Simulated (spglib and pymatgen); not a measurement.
Mn₃Al₁₀: one structure

The cell below is in an arbitrary setting: basis, origin, orientation and order of atoms are not standard.

```xyz
26
Lattice="2.3620 -6.7940 2.1192 -4.3402 -4.2869 4.3606 -3.3023 -3.1344 -6.3682" Properties=species:S:1:pos:R:3 pbc="T T T"
Al    -3.2814    -7.0967     4.2428
Al    -5.3469    -9.0572     0.2597
Al     0.7760    -6.7693     0.7701
Al    -1.8604    -9.3734     3.4190
Al    -1.1753    -2.6585    -2.0434
Al    -5.3910    -5.9643    -3.0419
Al    -3.2952    -5.2464     2.1317
Al    -2.7786    -4.2422    -0.4325
Al    -1.5722    -1.8258     0.7621
Al    -5.5050   -11.8321    -0.0947
Al    -3.0972   -10.5473     1.0340
Al    -0.6450    -4.4927     1.5940
Al    -3.6377    -3.7863    -3.2210
Al    -6.9944    -7.5480    -1.4310
Al    -2.7105    -6.4532    -2.3892
Al    -2.9038    -8.5003    -0.6776
Al    -4.5320    -6.4203    -0.2533
Al    -0.3027    -5.1684    -1.2605
Al    -0.4607    -7.9432    -1.6149
Al    -1.2527    -6.9331     2.5065
Mn    -1.8438    -6.4033     0.1464
Mn    -2.4206    -9.0729    -3.0522
Mn    -3.9639   -10.5972    -1.5016
Mn    -3.3870    -7.9276     1.6969
Mn    -4.8037    -8.1815    -2.2551
Mn    -1.0039    -8.8191     0.9000
```

### Question
What is the symmetry of this crystal? Give space group, standard cell and sites.

### Answer
Hexagonal, point group 6/mmm, Pearson symbol hP26; the primitive cell holds 26 atoms. Sites, in one of the equivalent choices of origin:

Space group P6₃/mmc (No. 194); a = 7.499 Å, b = 7.499 Å, c = 7.828 Å, α = 90.00°, β = 90.00°, γ = 120.00°

| atom | site | symmetry | x | y | z |
|---|---|---|---|---|---|
| Mn | 6h | mm2 | 0.1185 | 0.2371 | 0.2500 |
| Al | 2a | -3m. | 0.0000 | 0.0000 | 0.0000 |
| Al | 6h | mm2 | 0.0870 | 0.5435 | 0.2500 |
| Al | 12k | .m. | 0.4050 | 0.2025 | 0.0627 |

Coordinates from mp-16511 of the Materials Project (computed, not measured). (spglib and pymatgen; tolerance 0.01 Å.)
